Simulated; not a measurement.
# Stack of 1T-PtSSe under 1T-PtS2, upper layer turned by 180° in a perpendicular field, part 2 of 2

What dipole does a perpendicular field induce in the stack of 1T-PtSSe under 1T-PtS2, upper layer turned by 180°, and does the gap follow? A positive field points along +c.

Plane-wave DFT, PBE-D3(BJ), built-in PAW.

So far. Step 2 (Relaxing the slab): The lattice constant a goes from 3.615 to 3.586 Å.

## 3. Atoms held, field 0, start network

A sawtooth potential applies the field, turning back in the middle of the vacuum. With the dipole correction the typed value is the field outside the slab. The induced dipole is small, so the SCF threshold is tight.

The cell differs from the one that the last finished run ended in (c 45.236 → 25.665 Å).

The input, input.yaml:

```yaml
crystal:
  lattice:
    - [3.5862053751, 0.0, 0.0]
    - [-1.7931026875, 3.105744958, 0.0]
    - [0.0, 0.0, 25.6647958738]
  atoms:
    - { symbol: Se, position: [0.6666666667, 0.3333333333, 0.3506749107] }
    - { symbol: Pt, position: [0.0, 0.0, 0.4045275684] }
    - { symbol: S, position: [0.3333333333, 0.6666666667, 0.4521861576] }
    - { symbol: S, position: [0.6666666667, 0.3333333333, 0.5546350842] }
    - { symbol: Pt, position: [0.3333333333, 0.6666666667, 0.6018157371] }
    - { symbol: S, position: [0.0, 0.0, 0.6493250893] }
kpoints:
  mp_grid: { grid: [18, 18, 1] }
  band_path:
    path: [[0, 0, 0], [0.5, 0, 0], [0.33333333, 0.33333333, 0], [0, 0, 0]]
    npoints: 16
hamiltonian:
  xc: pbe
  dispersion: d3bj
scf:
  occupations: { method: fermi_dirac, width: 0.02585 }
  convergence: { dr2_threshold: 1.0e-10 }
efield:
  axis: 3
  dipole_correction: true
  ramp_position: 0.97
  ramp_width: 0.06
  amplitude: 0
output:
  dos: { projected: true, e_range: [-6, 5] }
  write_potential: true
  write_density: true
  volumetric_format: npy
  elf: true
```

On the command line:

```console
$ dft run input.yaml --threads 2 --pin off --max-ram 3072MiB --backend cpu --events-out ev --progress --plain --runs-dir out
```

Numbers of over 12 decimals in the logs are rounded to 6 here.

The log of the run:

```text
[...]
Crystal: 6 atoms, lattice volume = 285.850 Å³
Basis set: ecut = 420 eV, 5479 PW (Γ)
Bands: 42, of which v1, the nominal top of the filled ones, is band 35 counted from 1 (34 counted from 0)
Symmetry: 6 space group operations
[...]
k-points: 37 of 324 (time reversal used)
[...]
SCF iter   1: F=—  HF=-33225.491356 eV  |F-HF|=—  |Δ(HF+E_count)|=         —  Δρ=1.82e-3  dr2=7.15e-3  ethr=1.77e-3  p=-0.044 e·Å  D=-2.78e-2 V/Å  ΔV_dip=0.71 eV  dr2_dipole=9.78e-4  V_vac-E_F(+/−)=5.30/4.59 eV  ⟨swp⟩=10.4  Hψ=7447  notcnv=0
efield: sawtooth ramp at fractional position 0.9700 (set: `efield.ramp_position`, or a place that a band, a saddle search or an elastic batch's reference lends), width 0.0600; the density the first Hamiltonian is built on has a dipole p = -0.044 e·Å; the dipole correction subtracts the counter field D = -2.78e-2 V/Å, which shifts the + side's vacuum level by +0.71 eV against the − side's; the planar-averaged density in the ramp window peaks in size at 1.3e-5 e/Å³
[...]
SCF iter   2: F=—  HF=-33225.496575 eV  |F-HF|=—  |Δ(HF+E_count)|=   5.22e-3  Δρ=9.95e-4  dr2=5.82e-3  ethr=1.02e-5  p=-0.036 e·Å  D=-2.27e-2 V/Å  ΔV_dip=0.58 eV  dr2_dipole=8.03e-4  V_vac-E_F(+/−)=5.22/4.64 eV  ⟨swp⟩=2.8  Hψ=3564  notcnv=0  defer=75
[...]
SCF iter  13: F=-33225.496744 eV  HF=-33225.496744 eV  |F-HF|=1.46e-11  |Δ(HF+E_count)|=  5.82e-11  Δρ=7.73e-8  dr2=1.97e-11  ethr=1.00e-12  p=-0.036 e·Å  D=-2.27e-2 V/Å  ΔV_dip=0.58 eV  dr2_dipole=3.09e-15  V_vac-E_F(+/−)=5.16/4.57 eV  ⟨swp⟩=10.2  Hψ=5047  notcnv=0
SCF 1 converged in 13 iterations: F = -33225.496744 eV  dr2 = 1.97e-11
[...]
NSCF: frozen V_eff on 49 k-points
efield: sawtooth ramp at fractional position 0.9700 (kept from the solve that this one continues, or follows in the run), width 0.0600; the density the first Hamiltonian is built on has a dipole p = -0.036 e·Å; the dipole correction subtracts the counter field D = -2.27e-2 V/Å, which shifts the + side's vacuum level by +0.58 eV against the − side's; the planar-averaged density in the ramp window peaks in size at 8.0e-6 e/Å³
[...]
SCF converged after 13 iterations
Free energy (F): -33225.496744 eV
[...]
Internal energy: -33225.496744 eV  (E = F + TS)
E sigma→0 (E₀):  -33225.496744 eV
Fermi energy:    1.705032 eV
Dipole field:    D = -0.022747 V/Å  (p = -0.035933 e·Å, saw-weighted, corrected)
Work function:   Φ+ = 5.1586 eV   Φ− = 4.5748 eV
Levels:          The Fermi level and band energies are counted from a zero that moves with the ramp; work functions are not
[...]
--- Band table (eV; the first three rows and the last of 37) ---
  k-point 0: bands = [... 31 lower, 0.1324, 0.6005, 0.6005, 0.8906, 3.6045, 3.6045, 3.8386, 3.8386, ... 3 higher]
  k-point 1: bands = [... 31 lower, 0.2005, 0.4815, 0.6140, 1.0782, 3.3883, 3.5430, 3.6210, 3.7895, ... 3 higher]
  k-point 2: bands = [... 31 lower, 0.2219, 0.4280, 0.6335, 1.2645, 2.9407, 3.1324, 3.3959, 3.6665, ... 3 higher]
  k-point 36: bands = [... 31 lower, -0.4584, -0.2407, -0.1701, 0.0012, 2.3242, 2.4420, 2.6160, 3.1783, ... 3 higher]
```

Elapsed: 84 s, on 2 threads of Intel Xeon at 2.50GHz (Skylake/Cascade Lake), shared host; peak memory 0.81 GiB; 2.7 min of CPU time.

The column dr2 measures how far the density is from self-consistency, as an energy; F and HF (Harris–Foulkes) agree once it is small.

This step gave:

```
dipole along the normal            : -0.03593 e·Å
gap along the path                 : 0.7971 eV
smallest direct gap along the path : 1.284 eV
step between the vacuum levels     : 0.5838 eV
ionisation energy, upper face      : 5.572 eV
electron affinity, upper face      : 4.775 eV
ionisation energy, lower face      : 4.988 eV
gap, the smaller of path and mesh  : 0.7971 eV
```

Running mean over a fixed 2.7 Å (it still follows the layers) of the planar mean; the ramp of the sawtooth is left out. The electron's electrostatic potential energy less the Fermi level by z:

| z (Å) | electron's electrostatic potential energy less the Fermi level (eV) |
| --- | --- |
| 3.0 | 4.57 |
| 3.5 | 4.57 |
| 4.0 | 4.57 |
| 4.5 | 4.57 |
| 5.0 | 4.57 |
| 5.5 | 4.56 |
| 6.0 | 4.53 |
| 6.5 | 4.37 |
| 7.0 | 3.69 |
| 7.5 | 2.25 |
| 8.0 | 0.541 |
| 8.5 | -1.72 |
| 9.0 | -4.85 |
| 9.5 | -7.79 |
| 10.0 | -9.19 |
| 10.5 | -9.62 |
| 11.0 | -8.95 |
| 11.5 | -6.42 |
| 12.0 | -3.19 |
| 12.5 | -1.30 |
| 13.0 | -1.01 |
| 13.5 | -1.77 |
| 14.0 | -4.35 |
| 14.5 | -7.60 |
| 15.0 | -9.74 |
| 15.5 | -10.2 |
| 16.0 | -9.41 |
| 16.5 | -6.87 |
| 17.0 | -3.38 |
| 17.5 | -0.269 |
| 18.0 | 2.15 |
| 18.5 | 4.06 |
| 19.0 | 4.92 |
| 19.5 | 5.11 |
| 20.0 | 5.15 |
| 20.5 | 5.16 |
| 21.0 | 5.16 |
| 21.5 | 5.16 |
| 22.0 | 5.16 |
| 22.5 | 5.16 |

The density of states has structure finer than the step of the table below, so its rows give means over 0.25 eV, whole bins alone (the curve runs from -6 to 2.38 eV). Peaks (eV: height): -5.610: 10.9, -4.760: 14.2, -4.480: 10.4, -3.300: 27.6, -3.240: 15.8, -1.510: 14.9, 1.530: 13.8.

Table of density of states by energy, zero at the Fermi level of the run, which the smearing sets inside the gap; means over each step:

| energy (eV) | density of states (states/eV a cell) |
| --- | --- |
| -5.75 | 6.21 |
| -5.50 | 4.42 |
| -5.25 | 3.48 |
| -5.00 | 6.25 |
| -4.75 | 8.25 |
| -4.50 | 6.30 |
| -4.25 | 5.19 |
| -4.00 | 2.31 |
| -3.75 | 1.28 |
| -3.50 | 3.05 |
| -3.25 | 14.3 |
| -3.00 | 4.28 |
| -2.75 | 3.01 |
| -2.50 | 5.83 |
| -2.25 | 5.78 |
| -2.00 | 5.14 |
| -1.75 | 6.61 |
| -1.50 | 7.64 |
| -1.25 | 4.44 |
| -1.00 | 1.84 |
| -0.75 | 0.783 |
| -0.50 | 1.05 |
| -0.25 | 0 |
| 0.00 | 0 |
| 0.25 | 0 |
| 0.50 | 2.62 |
| 0.75 | 4.62 |
| 1.00 | 5.03 |
| 1.25 | 4.91 |
| 1.50 | 10.4 |
| 1.75 | 3.64 |
| 2.00 | 0.878 |
| 2.25 | 0.00794 |

Projected DOS per atom over height of the atomic layer and energy from the Fermi level. Layers: Se Pt S S Pt S from below.

Ten even steps from '0' (0.00 states/eV) to '9' (3.88 states/eV), each cell a mean:
```
000000
111111
333333
111222
111111
000000
000000
000000
000000
212112
323323
212222
222232
110111
291171
020050
020000
151140
152252
231131
121111
132232
```
Columns: height of the atomic layer (Å) from 9 to 16.7 (not evenly spaced); rows upwards: energy from the Fermi level (eV) from -5.96 to 2.32.

Electronic bands along the path, in eV, zero at the Fermi level of the run, which the smearing sets inside the gap:

| point | band 32 | band 33 | band 34 | band 35 | band 36 | band 37 | band 38 | band 39 |
| --- | --- | --- | --- | --- | --- | --- | --- | --- |
| Γ | -1.57 | -1.10 | -1.10 | -0.81 | 1.90 | 1.90 | 2.13 | 2.13 |
| halfway | -1.65 | -1.48 | -1.33 | -1.01 | 0.38 | 1.02 | 1.42 | 1.74 |
| M | -2.87 | -2.83 | -2.63 | -2.35 | 1.52 | 1.57 | 1.63 | 1.96 |
| halfway | -2.36 | -2.31 | -2.01 | -1.76 | 0.83 | 1.10 | 1.37 | 1.62 |
| K | -2.16 | -1.95 | -1.88 | -1.70 | 0.62 | 0.74 | 0.91 | 1.47 |
| halfway | -1.82 | -1.63 | -1.30 | -0.90 | 0.73 | 0.78 | 0.97 | 1.43 |
| Γ | -1.57 | -1.10 | -1.10 | -0.81 | 1.90 | 1.90 | 2.13 | 2.13 |

ELF in the ca plane at fractional y = 0.000, with atoms of Pt and S within 0.2 Å of it. It is the smooth field of the valence electrons, not physical close to the nuclei.

Values, 5 rows by 16 columns, each cell a mean:
```
0.00 0.00 0.00 0.00 0.00 0.01 0.06 0.24 0.53 0.49 0.18 0.02 0.06 0.12 0.61 0.67
0.00 0.00 0.00 0.00 0.01 0.08 0.40 0.53 0.32 0.35 0.46 0.11 0.45 0.32 0.37 0.53
0.00 0.00 0.00 0.00 0.01 0.16 0.61 0.65 0.30 0.39 0.62 0.17 0.67 0.43 0.29 0.15
0.00 0.00 0.00 0.00 0.00 0.05 0.28 0.44 0.35 0.35 0.35 0.07 0.32 0.25 0.47 0.69
0.00 0.00 0.00 0.00 0.00 0.00 0.03 0.22 0.59 0.56 0.17 0.01 0.03 0.10 0.58 0.54
```
Columns run along c (16.0 Å, from fractional 0.07 to 0.69 of the cell), rows up along a (3.6 Å). Atoms in or near the plane, at fractional coordinates: Pt at (0.40, 0.00), S at (0.65, 0.00).

Valence density in the ca plane at fractional y = 0.000, with atoms of Pt and S within 0.2 Å of it. It is the smooth field of the valence electrons, not physical close to the nuclei.

Ten steps, logarithmic in the rise over the least value, from '0' (0 e/Å³) to '9' (11 e/Å³), each cell a mean:
```
00000000000000000001136899731000000001244445
00000000000000000001234676431100001111234444
00000000000000000012223343322110012222333332
00000000000000000112332222232211123333432211
00000000000000000112332222233211123344432210
00000000000000000012233222332210112333333221
00000000000000000011223555322100011122233443
00000000000000000001135888631100000111234554
00000000000000000000137999742000000001244335
```
Columns run along c (16.0 Å, from fractional 0.07 to 0.69 of the cell), rows up along a (3.6 Å). Atoms in or near the plane, at fractional coordinates: Pt at (0.40, 0.00), S at (0.65, 0.00).

Electrostatic potential energy in the ca plane at fractional y = 0.000, with atoms of Pt and S within 0.2 Å of it. With pseudopotentials it is smooth inside the atoms' cores, unlike the true potential.

Ten even steps from '0' (-41 eV) to '9' (7 eV), each cell a mean:
```
99999999999999999830000699999999999721117999
99999999999999999862015899999999999863368999
99999999999999998887778899999999888888899999
99999999999999987889998889999988877789999999
99999999999999987789998888999988777789999999
99999999999999988888888889999988888888999999
99999999999999999885447899999999998876689999
99999999999999999840002799999999999741137999
99999999999999999820000699999999999612216999
```
Columns run along c (16.0 Å, from fractional 0.12 to 0.74 of the cell; values clipped at the 3rd and 97th percentile), rows up along a (3.6 Å). Atoms in or near the plane, at fractional coordinates: Pt at (0.40, 0.00), S at (0.65, 0.00).

The gap is 0.80 eV, with the valence edge 5.57 eV and the conduction edge 4.78 eV under the upper vacuum level. Spin-orbit coupling, left out in this run, matters for the bands of elements this heavy.

## 4. Atoms held, field 0.1 V/Å

input.yaml: that of step 3 with these lines changed.

```diff
@@ -26,7 +26,6 @@
   dipole_correction: true
-  ramp_position: 0.97
-  ramp_width: 0.06
-  amplitude: 0
+  ramp_position: 0.9513
+  ramp_width: 0.0916
+  amplitude: 0.1
 output:
-  dos: { projected: true, e_range: [-6, 5] }
   write_potential: true
@@ -34,2 +33 @@
   volumetric_format: npy
-  elf: true
```

The log of the run:

```text
[...]
Crystal: 6 atoms, lattice volume = 285.850 Å³
Basis set: ecut = 420 eV, 5479 PW (Γ)
Bands: 42, of which v1, the nominal top of the filled ones, is band 35 counted from 1 (34 counted from 0)
Symmetry: 6 space group operations
[...]
k-points: 37 of 324 (time reversal used)
[...]
k-point 0: bands = [... 31 lower, 0.1554, 0.5792, 0.5792, 0.8890, 3.6147, 3.6147, 3.8296, 3.8296, ... 3 higher]
  k-point 1: bands = [... 31 lower, 0.2208, 0.4696, 0.5928, 1.0738, 3.3947, 3.5525, 3.6158, 3.7812, ... 3 higher]
  k-point 2: bands = [... 31 lower, 0.2200, 0.4393, 0.6126, 1.2606, 2.9405, 3.1334, 3.4041, 3.6595, ... 3 higher]
  k-point 36: bands = [... 31 lower, -0.4634, -0.2126, -0.1704, -0.0178, 2.2978, 2.4570, 2.6387, 3.1686, ... 3 higher]
[key lines of the parts left out:]
SCF converged after 15 iterations
Free energy (F): -33225.496030 eV
Fermi energy:    1.702382 eV
Dipole field:    D = 0.013717 V/Å  (p = 0.021669 e·Å, saw-weighted, corrected)
```

Elapsed: 90 s, on 2 threads; peak memory 0.8 GiB.

The dipole is 0.0217 e·Å, 0.0576 e·Å from its value without field, and the gap 0.801 eV.

## 5. Single point, field -0.1 V/Å

input.yaml: that of step 4 with these lines changed.

```diff
@@ -28,3 +28,3 @@
   ramp_width: 0.0916
-  amplitude: 0.1
+  amplitude: -0.1
 output:
```

The log of the run:

```text
[...]
Crystal: 6 atoms, lattice volume = 285.850 Å³
Basis set: ecut = 420 eV, 5479 PW (Γ)
Bands: 42, of which v1, the nominal top of the filled ones, is band 35 counted from 1 (34 counted from 0)
Symmetry: 6 space group operations
[...]
k-points: 37 of 324 (time reversal used)
[...]
k-point 0: bands = [... 31 lower, 0.1116, 0.6245, 0.6245, 0.8952, 3.5930, 3.5930, 3.8539, 3.8539, ... 3 higher]
  k-point 1: bands = [... 31 lower, 0.1811, 0.4977, 0.6379, 1.0857, 3.3801, 3.5323, 3.6332, 3.8040, ... 3 higher]
  k-point 2: bands = [... 31 lower, 0.2214, 0.4251, 0.6571, 1.2714, 2.9374, 3.1398, 3.3866, 3.6796, ... 3 higher]
  k-point 36: bands = [... 31 lower, -0.4546, -0.2663, -0.1637, 0.0228, 2.3530, 2.4283, 2.5959, 3.1917, ... 3 higher]
[key lines of the parts left out:]
SCF converged after 17 iterations
Free energy (F): -33225.503216 eV
Fermi energy:    1.709263 eV
Dipole field:    D = -0.059195 V/Å  (p = -0.093511 e·Å, saw-weighted, corrected)
```

Run time: 91 s. Hardware: 2 threads; peak memory 0.79 GiB; 3 min of CPU time.

The dipole is -0.0935 e·Å, -0.0576 e·Å from its value without field, and the gap 0.791 eV.

## 6. Response, atoms held

This step: plane-wave DFT, PBE-D3(BJ), built-in PAW; response to a field along the normal, atoms held.

The dipoles give the slope, and the difference of two potentials shows where the field is screened.

This step gave:

```yaml
equivalent_conductor_thickness_p_eps_0ae: 9.356 Å
distance_between_the_outer_atoms: 7.665 Å
```

The dipole of the cell by applied field:

| applied field (V/Å) | dipole of the cell (e·Å) |
| --- | --- |
| -0.1000 | -0.0935 |
| 0.0000 | -0.0359 |
| 0.1000 | 0.0217 |

Local field over the applied field, running mean. From the potentials at -0.1 and 0.1 V/Å; running mean over 2.8 Å. Local field over applied field against z:

| z (Å) | local field over applied field |
| --- | --- |
| 4.5 | 0.997 |
| 5.0 | 0.993 |
| 5.5 | 0.980 |
| 6.0 | 0.950 |
| 6.5 | 0.883 |
| 7.0 | 0.767 |
| 7.5 | 0.616 |
| 8.0 | 0.451 |
| 8.5 | 0.289 |
| 9.0 | 0.153 |
| 9.5 | 0.0652 |
| 10.0 | 0.0233 |
| 10.5 | 0.0186 |
| 11.0 | 0.0430 |
| 11.5 | 0.0829 |
| 12.0 | 0.120 |
| 12.5 | 0.144 |
| 13.0 | 0.153 |
| 13.5 | 0.138 |
| 14.0 | 0.109 |
| 14.5 | 0.0701 |
| 15.0 | 0.0381 |
| 15.5 | 0.0342 |
| 16.0 | 0.0705 |
| 16.5 | 0.159 |
| 17.0 | 0.293 |
| 17.5 | 0.453 |
| 18.0 | 0.618 |
| 18.5 | 0.768 |
| 19.0 | 0.885 |
| 19.5 | 0.952 |
| 20.0 | 0.982 |
| 20.5 | 0.994 |
| 21.0 | 0.998 |
| 21.5 | 0.999 |

The induced electron density oscillates, so the rows of the table below give means over windows of 1 Å about each position, cut where the curve ends. Its maxima inside the range that stand out by 2 % of the span (Å: e/Å³ per V/Å): 8.0: 0.00336, 10.8: 2.2e-4, 14.3: 9.2e-4, 15.8: 1.6e-4. Its minima: 9.8: -3.7e-4, 12.4: -9.1e-4, 15.0: -1.8e-4, 17.7: -0.00336.

Electrons, planar mean, per unit field. The induced electron density by z; means over each step:

| z (Å) | induced electron density (e/Å³ per V/Å) |
| --- | --- |
| 5 | 3.3e-5 |
| 6 | 2.4e-4 |
| 7 | 0.00137 |
| 8 | 0.00285 |
| 9 | 0.00109 |
| 10 | -1.6e-4 |
| 11 | -1.6e-4 |
| 12 | -8.5e-4 |
| 13 | 1.3e-4 |
| 14 | 8.3e-4 |
| 15 | 6.5e-5 |
| 16 | -2.8e-4 |
| 17 | -0.00196 |
| 18 | -0.00254 |
| 19 | -5.9e-4 |
| 20 | -7.9e-5 |
| 21 | -8.6e-6 |

The smaller of the gaps on the path and on the k-mesh, counted as 0 under 0.03 eV. The gap by applied field:

| applied field (V/Å) | gap (eV) |
| --- | --- |
| -0.1000 | 0.791 |
| 0.0000 | 0.797 |
| 0.1000 | 0.801 |

By hand: between -0.1 and 0.1 V/Å the dipole changes by 0.1152 e·Å, a slope of 0.5759 e·Å²/V. A perfect conductor of thickness t has p = ε₀AEt, so t = 180.95 × 0.5759 / 11.138 = 9.36 Å (e/ε₀ = 180.95 V·Å, A in Å²).

The induced dipole is that of a conductor 9.36 Å thick.

## 7. Results

```json
{"gap without field": "0.797 eV", "ionisation energy, upper face": "5.57 eV", "electron affinity, upper face": "4.78 eV", "step between the vacuum levels": "0.584 eV", "equivalent conductor thickness, atoms held": "9.36 Å"}
```

In words: The induced dipole equals that of a perfect conductor 9.36 Å thick, while the outer atoms lie 7.66 Å apart; an out-of-plane ε follows only once a thickness t is chosen, by 1 − 1/ε = 9.36 Å / t. The two faces differ: the vacuum level above lies 0.58 eV higher than the one below. The gap stays within 0.01 eV of 0.80 eV over the fields run, up to 0.1 V/Å in size. Semilocal functionals give gaps that are too small, and excitons are not included. Spin-orbit coupling is left out, which matters for the bands of elements this heavy.

[Logs are printed without paths, hosts, clocks, repeated set-up lines and the standing remarks that a program may print on its own settings, such as how far it seeks lower states.]

[Hosts, paths, dates, database ids (printed as entryN), source tags and the programs' standing remarks are cut or masked in the printed files.]

[Maps of the electrostatic potential energy from the program leave out the sawtooth potential of an applied field or a dipole correction, so their vacuum need not be flat; planar profiles and work functions include it.]

[The density of states shown here was stored with 400 of the rows of the run's finer table, so its peaks can read low, often by over a quarter, or be missed, and its means over a window can be off by a tenth or more.]
